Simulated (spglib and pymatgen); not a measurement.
Ho(CoB)$_{4}$: a form to analyse

A powder of Ho(CoB)4 is tetragonal.

Simulated powder pattern, Fe Kα, λ = 1.93735 Å (kinematic, ideal powder, no thermal factors, no anomalous dispersion; the 18 strongest lines at most, above 1 %, up to 2θ = 90°):

```tsv
2θ (°)	I/Imax (%)
27.57	24
31.78	38
32.26	9.6
39.58	18
45.57	19
45.92	36
48.59	30
54.09	100
54.71	60
56.93	18
61.92	16
69.34	5.9
75.51	8.7
75.77	13
76.54	8.5
80.16	4.2
84.50	13
85.25	6.2
```

Task: Assign Miller indices and find the cell.

Result: Centring P, a = b = 5.003 Å, c = 6.974 Å, α = β = γ = 90.00°. Lines: 27.57° (101), 31.78° (110), 32.26° (002), 39.58° (102), 45.57° (200), 45.92° (112), 48.59° (201), 54.09° (211), 54.71° (103), 56.93° (202), 61.92° (212), 69.34° (203), 75.51° (310), 75.77° (222), 76.54° (114), 80.16° (302), 84.50° (312), 85.25° (204). The structure behind the pattern has space group P4₂/nmc, origin choice 1 (No. 137); the lines alone need not fix it.

Coordinates from mp-1188650 of the Materials Project (computed, not measured). (spglib and pymatgen; tolerance 0.01 Å.)
